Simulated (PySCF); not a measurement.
Gas-phase reaction: 2 CH2CHF + C2HF = 3 CHF + C3H4 (propyne)

Computed with PySCF and rigid-rotor harmonic-oscillator thermochemistry at 1 bar. † marks an energy on the PBE0/def2-TZVP geometry and frequencies. CCSD(T) freezes the core. All species are closed-shell singlets. B3LYP is the form with VWN-RPA correlation. CHF: computed as isolated molecules; such fragments, hydroxides, amides, oligomers or adducts are transient or little studied in the gas. CCSD(T) isn't extrapolated to the basis-set limit; its ΔH°(298 K) is 799.4 kJ in def2-SVP and 789.5 kJ in def2-TZVPP. The harmonic model lacks anharmonicity and excited electronic states, which grow with temperature; levels with a mode under 35 cm⁻¹ are left out.

```
level                ΔE electronic, kJ  ΔH°(298 K), kJ  ΔS°(298 K), J/K  ΔG°(1200 K), kJ
-------------------  -----------------  --------------  ---------------  ---------------
B3LYP/def2-TZVP†                   844             811              183              593
CCSD(T)/def2-TZVPP†                822             790              183              571
HF/def2-TZVP†                      733             701              183              483
PBE/def2-TZVP†                     884             852              183              634
PBE0/def2-QZVP†                    887             854              183              636
```
ΔH° is lowest at HF/def2-TZVP† and highest at PBE0/def2-QZVP†. No reference value is set beside these.
